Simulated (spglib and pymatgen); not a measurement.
Space group Pm-3m (No. 221); a = 4.0194 Å, b = 4.0194 Å, c = 4.0194 Å, α = 90.00°, β = 90.00°, γ = 90.00°

```csv
atom,site,symmetry,x,y,z
Hg,1a,m-3m,0.0000,0.0000,0.0000
Pd,3c,4/mm.m,0.0000,0.5000,0.5000
```

In a 2×2×2 supercell of the conventional cell, repeated periodically, the Hg atom at (0.0000, 0.0000, 0.0000) of the first cell is replaced by Sc; no atom relaxes.

Q: What space group results, and how do the sites split?

A: Cubic, point group m-3m (order 48, from 48), Pearson symbol cP32. Geometry alone; nothing is said of energy. Sites in one of the equivalent settings:

Space group Pm-3m (No. 221); a = b = c = 8.0388 Å, α = β = γ = 90.00°

| atom | site | symmetry | x | y | z |
|---|---|---|---|---|---|
| Sc | 1a | m-3m | 0.0000 | 0.0000 | 0.0000 |
| Hg | 3d | 4/mm.m | 0.0000 | 0.0000 | 0.5000 |
| Hg | 3c | 4/mm.m | 0.0000 | 0.5000 | 0.5000 |
| Hg | 1b | m-3m | 0.5000 | 0.5000 | 0.5000 |
| Pd | 12i | m.m2 | 0.0000 | 0.2500 | 0.2500 |
| Pd | 12j | m.m2 | 0.2500 | 0.2500 | 0.5000 |

The structure is the DFT-relaxed one (GGA, GGA+U or r2SCAN) of Materials Project entry mp-863720. Analysis: spglib and pymatgen, 0.01 Å.
